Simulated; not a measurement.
Worked example: self-consistent single point of MoSi2 (I4mm, 3 atoms in the cell) in the unnamed code.

Method of the run: PBE (plane waves, PAW; the unnamed code).

The change in words: lattice scaled by 0.98; kpoints.mp_grid.grid: 14 14 14 → 47 47 47. Reference geometry:
```yaml
crystal:
  lattice:
    - [-1.59698, 1.59698, 3.90537]
    - [1.59698, -1.59698, 3.90537]
    - [1.59698, 1.59698, -3.90537]
  atoms:
    - { symbol: Si, position: [0.67140, 0.67140, 0.00000] }
    - { symbol: Si, position: [0.33500, 0.33500, 0.00000] }
    - { symbol: Mo, position: [0.00000, 0.00000, 0.00000] }
```

Reference input (self-consistent single point, DFT, PBE, plane waves, default PAW files): basis.ecutwfc = 420 eV; kpoints.mp_grid.grid = 14 14 14; hamiltonian.xc = pbe; hamiltonian.pseudopotentials = {kind: paw} (the program's default PAW files); scf.occupations.method = gaussian; scf.occupations.width = 0.1 eV. This run's input differs from it in these lines:

Input for the unnamed code:
```diff
@@ -2,8 +2,8 @@
   lattice:
-    - [-1.596975, 1.596975, 3.905375]
-    - [1.596975, -1.596975, 3.905375]
-    - [1.596975, 1.596975, -3.905375]
+    - [-1.565036, 1.565036, 3.827267]
+    - [1.565036, -1.565036, 3.827267]
+    - [1.565036, 1.565036, -3.827267]
   atoms:
-    - { symbol: Si, position_ang: [-0.000000, 0.000000, 5.244145] }
-    - { symbol: Si, position_ang: [-0.000000, 0.000000, 2.616601] }
+    - { symbol: Si, position_ang: [-0.000000, 0.000000, 5.139262] }
+    - { symbol: Si, position_ang: [0.000000, -0.000000, 2.564269] }
     - { symbol: Mo, position_ang: [0.000000, 0.000000, 0.000000] }
@@ -12,3 +12,3 @@
 kpoints:
-  mp_grid: { grid: [14, 14, 14] }
+  mp_grid: { grid: [47, 47, 47] }
 hamiltonian:
```

The program printed (abridged):

```
SCF iter   1: F=—  HF=-6228.924355 eV  |F-HF|=—  |Δ(HF+E_count)|=         —  Δρ=5.17e-3  dr2=1.03e-2  ethr=1.77e-3  ⟨swp⟩=6.4  Hψ=474651  notcnv=0
all-band conjugate gradients don't solve this SCF's bands from here on, since memory is short
preconditioner: auto → Kerker (q_TF=auto, 2.496 Å⁻¹)
SCF iter   2: F=—  HF=-6228.922738 eV  |F-HF|=—  |Δ(HF+E_count)|=   1.62e-3  Δρ=2.89e-3  dr2=3.43e-3  ethr=4.67e-5  ⟨swp⟩=2.5  Hψ=196475  notcnv=0  defer=1320
   [... lines left out ...]
SCF iter   5: F=-6228.921838 eV  HF=-6228.921838 eV  |F-HF|=3.75e-9  |Δ(HF+E_count)|=   2.21e-7  Δρ=1.85e-5  dr2=7.73e-8  ethr=1.48e-8  ⟨swp⟩=3.3  Hψ=228241  notcnv=0  defer=33
SCF iter   6: F=-6228.921838 eV  HF=-6228.921838 eV  |F-HF|=3.90e-10  |Δ(HF+E_count)|=   7.37e-9  Δρ=2.21e-6  dr2=1.41e-9  ethr=3.51e-10  ⟨swp⟩=3.1  Hψ=209149  notcnv=0  defer=18
the search or the solves at the SCF's close seem to have found levels that the self-consistency loop had missed (the run counts 15) …
SCF 1 converged in 6 iterations: F = -6228.921838 eV  dr2 = 1.41e-9
Free energy (F): -6228.921838 eV
Internal energy: -6228.920596 eV  (E = F + TS)
E sigma→0 (E₀):  -6228.921217 eV
Entropy (-TS):   -0.001242 eV (-0.414 meV/atom)
Fermi energy:    17.323064 eV
--- Forces (eV/Å), atoms counted from 1 ---
  atom   1  Si     0.00000000     0.00000000    -0.60892798
  atom   2  Si    -0.00000000     0.00000000     0.16884321
  atom   3  Mo    -0.00000000     0.00000000     0.44008596
--- Stress (GPa, compression-positive) ---
       19.152959       0.000000      -0.000000
        0.000000      19.152959      -0.000000
       -0.000000      -0.000000      22.642003
  P = ⅓ Tr σ = 20.3160 GPa (203.160 kbar)
  The stress holds the Pulay correction. Without it, at fixed plane waves, as pw.x and ABINIT print it: P = 20.2728 GPa
```

The run converged in 6 iterations. Against the reference run the free energy rises by 58.5 meV/atom, the pressure goes from 4.56 to 20.32 GPa and the largest force goes from 0.631 to 0.609 eV/Å. The full log also holds: “iter 5 did not close the SCF: its close was put off for the readings that it lacked (scf_convergence_deferred on its scf_iter line)”.

The starting cell has typed, rounded lattice constants, without a prior relaxation at this level. Its lattice was rescaled by up to half a per cent. One atom was moved a little off its site on purpose. For this run, on top of that: lattice scaled by 0.98. Spin polarisation is off. With a pressure of about 20 GPa the cell is away from its equilibrium volume at this level. The unnamed code's pressure includes its estimate of the finite-basis (Pulay) stress.

Cost on one core of a shared machine: roughly 4 min.
